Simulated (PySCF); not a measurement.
Gas-phase reaction: 4 Si(OH)4 = 3 SiO(OH)2 + 3 H2O2 + H3SiOH

Computed with PySCF and rigid-rotor harmonic-oscillator thermochemistry at 1 bar. † marks an energy on the PBE0/def2-TZVP geometry and frequencies. MP2 and CCSD(T) freeze the core. All species are closed-shell singlets. SiO(OH)2, H3SiOH: computed as isolated molecules; such fragments, hydroxides, amides, oligomers or adducts are transient or little studied in the gas. MP2 isn't extrapolated to the basis-set limit. CCSD(T) isn't extrapolated to the basis-set limit.

```csv
level,"ΔH°(298 K), kJ"
CCSD(T)/def2-SVP†,[?]
CCSD(T)/def2-TZVPP†,[?]
MP2/def2-SVP†,2193
PBE0/def2-QZVP†,2196
PBE0/def2-SVP†,2152
ωB97M-V/def2-TZVP†,[?]
```

**Question.** Fill in the missing entries.

**Answer.** 
- CCSD(T)/def2-SVP†, ΔH°(298 K), kJ: 2123
- CCSD(T)/def2-TZVPP†, ΔH°(298 K), kJ: 2230
- ωB97M-V/def2-TZVP†, ΔH°(298 K), kJ: 2222
